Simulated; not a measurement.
Step by step: formation energy of BeSe (wurtzite, P6₃mc) from the elements

We look at the formation energy of BeSe (wurtzite, P6₃mc) from the elements. Reaction: Se (P3₁21) + Be (hcp) → BeSe (wurtzite). A negative value means that the right-hand side lies lower. The value is per atom of the solid.

BeSe (wurtzite, P6₃mc), 4 atoms in the cell, strained: lattice held at the given values; this is a structure built by hand that this text hasn't matched to a measured one. Conventional cell: a = b = 3.6192 Å, c = 5.9274 Å, α = β = 90.00°, γ = 120.00°.

Method: PAW, neutral cells at 0 K with nuclei at rest, on structures from PBE+D3(BJ). The program runs with its PAW set soft_1. Other levels take these structures. The lattices are those relaxed with PBE+D3(BJ) or held as stated, so at other levels the solids can be strained, which adds to the spread. A dispersion term (D3(BJ), or D4 for r2SCAN) was computed beside these levels and is taken off wherever the name lacks it. Space groups of crystals are read within 0.01 Å.

Total energies of the cells in eV, at zero smearing width. They compare only within one column; the weights balance every element.

```json
[
 {"cell": "BeSe (wurtzite)", "atoms": "4", "weight": "+3/2", "PBE": "-11126.85110", "RPBE": "-11140.67971"},
 {"cell": "Se (P3₁21)", "atoms": "3", "weight": "−1", "PBE": "-16407.17990", "RPBE": "-16425.15702"},
 {"cell": "Be (hcp)", "atoms": "2", "weight": "−3/2", "PBE": "-185.50532", "RPBE": "-187.31539"}
]
```

PBE: 3/2 × (-11126.85110) − (-16407.17990) − 3/2 × (-185.50532) = -4.839 eV; dividing by 6 atoms gives -0.81 eV/atom.

RPBE: 3/2 × (-11140.67971) − (-16425.15702) − 3/2 × (-187.31539) = -4.889 eV; dividing by 6 atoms gives -0.81 eV/atom.

What follows from the PBE value: A formula unit of BeSe has 2 atoms, so it forms with -0.8065 × 2 = -1.613 eV, or -155.6 kJ/mol at 96.485 kJ/mol per eV.
